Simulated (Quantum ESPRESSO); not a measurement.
# Collinear magnetic orders of CrTe with Quantum ESPRESSO

Wanted: the moments of CrTe and the energy of each order that was tried.

Calculated with Quantum ESPRESSO 7.5; PBEsol with U = 3.5 eV on Cr d (ortho-atomic projectors); plane waves with GBRV 1.5 PBEsol potentials, no spin-orbit coupling.

**1. Set-up**

It takes space group P6_3/mmc (No. 194, hexagonal). Conventional cell: a = 3.981 Å, b = 3.981 Å, c = 6.211 Å, α = 90.00°, β = 90.00°, γ = 120.00°. Cr has 6 Te at 2.77 Å and 2 Cr at 3.11 Å nearest. Te has 6 Cr at 2.77 Å nearest. Farther neighbours and most contacts between anions are not listed.

The cell comes from the Crystallography Open Database.

**2. Run 1, typed as ferro ++**

The signs are those of the starting moments on the seeded atoms, the atoms that are given a moment.

pw.in

```
&CONTROL
  calculation = 'scf'
  prefix = 'pwscf'
  outdir = './tmp'
  pseudo_dir = './pseudo'
  disk_io = 'nowf'
/
&SYSTEM
  ibrav = 0
  nat = 4
  ntyp = 2
  ecutwfc = 40
  ecutrho = 280
  nbnd = 31
  occupations = 'smearing'
  smearing = 'fd'
  degauss = 0.00367493
  nspin = 2
  starting_magnetization(1) = 0.2143
  starting_magnetization(2) = 0
/
&ELECTRONS
  conv_thr = 8d-09
  electron_maxstep = 150
  mixing_beta = 0.3
/
ATOMIC_SPECIES
Cr     51.9961 cr_pbesol_v1.5.uspp.F.UPF
Te    127.6000 te_pbesol_v1.uspp.F.UPF
CELL_PARAMETERS angstrom
   3.9810000000    0.0000000000    0.0000000000
  -1.9905000000    3.4476471325    0.0000000000
   0.0000000000    0.0000000000    6.2110000000
ATOMIC_POSITIONS crystal
Cr      0.0000000000    0.0000000000    0.0000000000
Cr      0.0000000000    0.0000000000    0.5000000000
Te      0.3333333333    0.6666666667    0.2500000000
Te      0.6666666667    0.3333333333    0.7500000000
K_POINTS automatic
6 6 6 0 0 0
HUBBARD {ortho-atomic}
U Cr-3d 3.5000
```

Started as:

```
$ OMP_NUM_THREADS=1 mpirun -n 4 pw.x -nk 4 -in pw.in > pw.out
```

Log:

```text
Program PWSCF v.7.5 starts

     Message from routine setup:
     using ibrav=0 with symmetry is DISCOURAGED, use correct ibrav instead

     K-points division:     npool     =       4
     Subspace diagonalization in iterative solution of the eigenvalue problem:

     G-vector sticks info
     --------------------
     sticks:   dense  smooth     PW     G-vecs:    dense   smooth      PW
     Sum        1099     637    187                45405    19643    3283

     Using Slab Decomposition

     bravais-lattice index     =            0
     lattice parameter (alat)  =       7.5230  a.u.
     unit-cell volume          =     575.2718 (a.u.)^3
     number of atoms/cell      =            4
     number of atomic types    =            2
     number of electrons       =        40.00
     number of Kohn-Sham states=           31
     kinetic-energy cutoff     =      40.0000  Ry
     charge density cutoff     =     280.0000  Ry
     scf convergence threshold =      8.0E-09
     mixing beta               =       0.3000
     number of iterations used =            8  plain     mixing
     Exchange-correlation= SLA  PW   PSX  PSC
                           (   1   4  10   8   0   0   0)
     Hubbard projectors: ortho-atomic
     Hubbard parameters of DFT+U (Dudarev formulation) in eV:
     U(Cr-3d) =  3.5000

     Internal variables: lda_plus_u =T, lda_plus_u_kind = 0

     Internal variables: orbital_resolved =F, hub_pot_fix =F, apply_U = F

     celldm(1)=   7.523000  celldm(2)=   0.000000  celldm(3)=   0.000000
     celldm(4)=   0.000000  celldm(5)=   0.000000  celldm(6)=   0.000000

     crystal axes: (cart. coord. in units of alat)
               a(1) = (   1.000000   0.000000   0.000000 )
               a(2) = (  -0.500000   0.866025   0.000000 )
               a(3) = (   0.000000   0.000000   1.560161 )

     reciprocal axes: (cart. coord. in units 2 pi/alat)
               b(1) = (  1.000000  0.577350 -0.000000 )
               b(2) = (  0.000000  1.154701  0.000000 )
               b(3) = (  0.000000 -0.000000  0.640960 )

     PseudoPot. # 1 for Cr read from file:
     cr_pbesol_v1.5.uspp.F.UPF
     Pseudo is Ultrasoft + core correction, Zval = 14.0
     Generated by new atomic code, or converted to UPF format
     Using radial grid of  857 points,  6 beta functions with:
                l(1) =   0
                l(2) =   0
                l(3) =   1
                l(4) =   1
                l(5) =   2
                l(6) =   2
     Q(r) pseudized with  8 coefficients,  rinner =    0.950   0.950   0.950
                                                       0.950   0.950

     PseudoPot. # 2 for Te read from file:
     te_pbesol_v1.uspp.F.UPF
     Pseudo is Ultrasoft + core correction, Zval =  6.0
     Generated by new atomic code, or converted to UPF format
     Using radial grid of  891 points,  5 beta functions with:
                l(1) =   0
                l(2) =   0
                l(3) =   1
                l(4) =   1
                l(5) =   2
     Q(r) pseudized with  6 coefficients,  rinner =    1.800   1.800   1.800
                                                       1.800   1.800

     atomic species   valence    mass     pseudopotential
     Cr               14.00    51.99610     Cr( 1.00)
     Te                6.00   127.60000     Te( 1.00)

     Starting magnetic structure
     atomic species   magnetization
     Cr              0.214
     Te              0.000

     24 Sym. Ops., with inversion, found (12 have fractional translation)

   Cartesian axes

     site n.     atom                  positions (alat units)
         1        Cr     tau(   1) = (   0.0000000   0.0000000   0.0000000  )
         2        Cr     tau(   2) = (   0.0000000   0.0000000   0.7800804  )
         3        Te     tau(   3) = (  -0.0000000   0.5773503   0.3900402  )
         4        Te     tau(   4) = (   0.5000000   0.2886751   1.1701206  )

     number of k points=    28  Fermi-Dirac smearing, width (Ry)=  0.0037
                       cart. coord. in units 2pi/alat
        k(    1) = (   0.0000000   0.0000000   0.0000000), wk =   0.0046296
        k(    2) = (   0.0000000   0.0000000   0.1068266), wk =   0.0092593
        k(    3) = (   0.0000000   0.0000000   0.2136532), wk =   0.0092593
        k(    4) = (   0.0000000   0.0000000  -0.3204798), wk =   0.0046296
        k(    5) = (   0.0000000   0.1924501   0.0000000), wk =   0.0277778
        [... 23 further k-points ...]

     Dense  grid:    45405 G-vectors     FFT dimensions: (  45,  45,  64)

     Smooth grid:    19643 G-vectors     FFT dimensions: (  32,  32,  48)

     Check: negative core charge=   -0.000002
     Generating pointlists ...
     new r_m :   0.2874 (alat units)  2.1622 (a.u.) for type    1
     new r_m :   0.2874 (alat units)  2.1622 (a.u.) for type    2

     Initial potential from superposition of free atoms

     starting charge      37.9996, renormalised to      40.0000

     negative rho (up, down):  1.645E-03 1.061E-03

     STARTING HUBBARD OCCUPATIONS:

     =================== HUBBARD OCCUPATIONS ===================
     ------------------------ ATOM    1 ------------------------
     Tr[ns(  1)] (up, down, total) =   3.40000  0.00000  3.40000
     Atomic magnetic moment for atom   1 =   3.40000
     [... lines left out ...]
     ------------------------ ATOM    2 ------------------------
     Tr[ns(  2)] (up, down, total) =   3.40000  0.00000  3.40000
     Atomic magnetic moment for atom   2 =   3.40000
     [... lines left out ...]
     Number of occupied Hubbard levels =    6.8000

     Atomic wfc used for Hubbard projectors are orthogonalized

     Starting wfcs are   28 randomized atomic wfcs +    3 random wfcs

     Self-consistent Calculation

     iteration #  1     ecut=    40.00 Ry     beta= 0.30
     Davidson diagonalization with overlap
     ethr =  1.00E-02,  avg # of iterations =  5.5

     =================== HUBBARD OCCUPATIONS ===================
     ------------------------ ATOM    1 ------------------------
     Tr[ns(  1)] (up, down, total) =   3.61516  0.29474  3.90990
     Atomic magnetic moment for atom   1 =   3.32042
     [... lines left out ...]
     ------------------------ ATOM    2 ------------------------
     Tr[ns(  2)] (up, down, total) =   3.61516  0.29474  3.90990
     Atomic magnetic moment for atom   2 =   3.32042
     [... lines left out ...]
     Number of occupied Hubbard levels =    7.8198

     negative rho (up, down):  1.176E-03 1.762E-03

     total energy              =    -402.88327179 Ry
     estimated scf accuracy    <       1.71295179 Ry

     total magnetization       =     7.05 Bohr mag/cell
     absolute magnetization    =     7.17 Bohr mag/cell

     iteration #  2     ecut=    40.00 Ry     beta= 0.30
     Davidson diagonalization with overlap
     ethr =  4.28E-03,  avg # of iterations =  2.7

     negative rho (up, down):  5.422E-04 2.107E-03

     total energy              =    -403.33863397 Ry
     estimated scf accuracy    <       0.34088562 Ry

     total magnetization       =     7.86 Bohr mag/cell
     absolute magnetization    =     8.51 Bohr mag/cell

     iteration #  3     ecut=    40.00 Ry     beta= 0.30
     Davidson diagonalization with overlap
     ethr =  8.52E-04,  avg # of iterations =  1.8

     negative rho (up, down):  0.000E+00 5.383E-03

     total energy              =    -403.39650307 Ry
     estimated scf accuracy    <       0.05964639 Ry

     total magnetization       =     7.93 Bohr mag/cell
     absolute magnetization    =     8.50 Bohr mag/cell

     [... further iterations left out ...]

     iteration #  9     ecut=    40.00 Ry     beta= 0.30
     Davidson diagonalization with overlap
     ethr =  4.46E-09,  avg # of iterations =  3.2

     negative rho (up, down):  0.000E+00 1.055E-02

     total energy              =    -403.41715624 Ry
     estimated scf accuracy    <       0.00000202 Ry

     total magnetization       =     8.00 Bohr mag/cell
     absolute magnetization    =     8.97 Bohr mag/cell

     iteration # 10     ecut=    40.00 Ry     beta= 0.30
     Davidson diagonalization with overlap
     ethr =  4.46E-09,  avg # of iterations =  2.0

     negative rho (up, down):  0.000E+00 1.055E-02

     total energy              =    -403.41715642 Ry
     estimated scf accuracy    <       0.00000014 Ry

     total magnetization       =     8.00 Bohr mag/cell
     absolute magnetization    =     8.97 Bohr mag/cell

     iteration # 11     ecut=    40.00 Ry     beta= 0.30
     Davidson diagonalization with overlap
     ethr =  3.43E-10,  avg # of iterations =  2.5

     negative rho (up, down):  0.000E+00 1.055E-02

     total energy              =    -403.41715648 Ry
     estimated scf accuracy    <       0.00000002 Ry

     total magnetization       =     8.00 Bohr mag/cell
     absolute magnetization    =     8.97 Bohr mag/cell

     iteration # 12     ecut=    40.00 Ry     beta= 0.30
     Davidson diagonalization with overlap
     ethr =  5.47E-11,  avg # of iterations =  2.2

     negative rho (up, down):  0.000E+00 1.055E-02

     Magnetic moment per site  (integrated on atomic sphere of radius R)
     atom   1 (R=0.287)  charge= 12.6395  magn=  3.8649
     atom   2 (R=0.287)  charge= 12.6395  magn=  3.8649
     atom   3 (R=0.287)  charge=  3.4532  magn= -0.1900
     atom   4 (R=0.287)  charge=  3.4532  magn= -0.1900

     End of self-consistent calculation

     =================== HUBBARD OCCUPATIONS ===================
     ------------------------ ATOM    1 ------------------------
     Tr[ns(  1)] (up, down, total) =   4.42547  0.24193  4.66740
     Atomic magnetic moment for atom   1 =   4.18353
     [... lines left out ...]
     ------------------------ ATOM    2 ------------------------
     Tr[ns(  2)] (up, down, total) =   4.42547  0.24193  4.66740
     Atomic magnetic moment for atom   2 =   4.18353
     [... lines left out ...]
     Number of occupied Hubbard levels =    9.3348

     [... lines left out ...]
     the Fermi energy is    10.8990 ev

!    total energy              =    -403.41715649 Ry
     estimated scf accuracy    <          3.8E-09 Ry
     smearing contrib. (-TS)   =      -0.00099099 Ry
     internal energy E=F+TS    =    -403.41616550 Ry

     The total energy is F=E-TS. E is the sum of the following terms:
     one-electron contribution =    -221.33608487 Ry
     hartree contribution      =     126.63400461 Ry
     xc contribution           =     -74.03643560 Ry
     ewald contribution        =    -234.85746225 Ry
     Hubbard energy            =       0.17981261 Ry

     total magnetization       =     8.00 Bohr mag/cell
     absolute magnetization    =     8.97 Bohr mag/cell

     convergence has been achieved in  12 iterations

=------------------------------------------------------------------------------=
   JOB DONE.
=------------------------------------------------------------------------------=
```

Wall time 20 s (4 MPI ranks of Arm Neoverse V2, shared host); peak memory 0.58 GiB.

Spin moment in the atom's sphere by atom:

| atom | spin moment in the atom's sphere (μB) |
| --- | --- |
| Cr1 | 3.86 |
| Cr2 | 3.86 |
| Te3 | -0.19 |
| Te4 | -0.19 |

Numbers from this step:

- smearing term TS: 0.01348 eV
- magnetization: 8 μB
- absolute magnetization: 8.969 μB
- final state: ferromagnetic

(Part 1 of 3 ends here.)

[Logs and program files are shortened in this print: banners, set-up blocks, solver, clock and traceback lines can be left out without a mark of their own.]

[Logs are printed without paths, hosts, clocks, repeated set-up lines and the standing remarks that a program may print on its own settings, such as how far it seeks lower states.]

[Hosts, paths, dates, database ids (printed as entryN), source tags and the programs' standing remarks are cut or masked in the printed files.]

[Where a cell is said to come from a database of computed structures, the database is the Materials Project.]
